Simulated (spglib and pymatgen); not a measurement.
Space group I-4m2 (No. 119); a = b = 4.003 Å, c = 13.723 Å, α = β = γ = 90.00°

| atom | site | symmetry | x | y | z |
|---|---|---|---|---|---|
| Rb | 2a | -4m2 | 0.0000 | 0.0000 | 0.0000 |
| Mn | 2d | -4m2 | 0.5000 | 0.0000 | 0.2500 |
| Cu | 2c | -4m2 | 0.0000 | 0.5000 | 0.2500 |
| S | 4e | 2mm. | 0.0000 | 0.0000 | 0.3500 |

**Question.** List the strongest reflections for Cu Kα radiation (λ = 1.54184 Å).

**Answer.** Simulated powder pattern, Cu Kα, λ = 1.54184 Å (kinematic, ideal powder, no thermal factors, no anomalous dispersion; the 30 strongest lines at most, above 1 %, up to 2θ = 90°):

| 2θ (°) | d (Å) | I/Imax (%) | hkl |
|---|---|---|---|
| 12.90 | 6.861 | 29 | (002) |
| 23.15 | 3.843 | 16 | (101) |
| 25.97 | 3.431 | 35 | (004) |
| 29.66 | 3.012 | 92 | (103) |
| 34.27 | 2.616 | 100 | (112) |
| 39.82 | 2.264 | 14 | (105) |
| 41.36 | 2.183 | 13 | (114) |
| 45.31 | 2.001 | 46 | (200) |
| 47.31 | 1.921 | 3.5 | (202) |
| 51.36 | 1.779 | 57 | (116) |
| 51.48 | 1.775 | 4.4 | (211) |
| 52.97 | 1.729 | 19 | (204) |
| 53.41 | 1.715 | 9.7 | (008) |
| 55.09 | 1.667 | 29 | (213) |
| 61.88 | 1.499 | 7.2 | (215) |
| 65.51 | 1.425 | 6.0 | (109) |
| 66.02 | 1.415 | 14 | (220) |
| 72.21 | 1.308 | 7.1 | (224) |
| 72.59 | 1.302 | 15 | (208) |
| 74.01 | 1.281 | 5.9 | (303) |
| 76.54 | 1.245 | 17 | (312) |
| 77.27 | 1.235 | 4.9 | (1 1 10) |
| 79.95 | 1.200 | 1.7 | (305) |
| 80.67 | 1.191 | 3.4 | (1 0 11) |
| 80.96 | 1.188 | 2.7 | (314) |
| 83.24 | 1.161 | 6.3 | (219) |
| 84.78 | 1.144 | 2.4 | (0 0 12) |
| 85.87 | 1.132 | 1.5 | (2 0 10) |
| 88.23 | 1.107 | 23 | (316) |
| 89.86 | 1.092 | 8.5 | (228) |

Coordinates from mp-1219557 of the Materials Project (computed, not measured). Analysis: spglib and pymatgen, 0.01 Å.
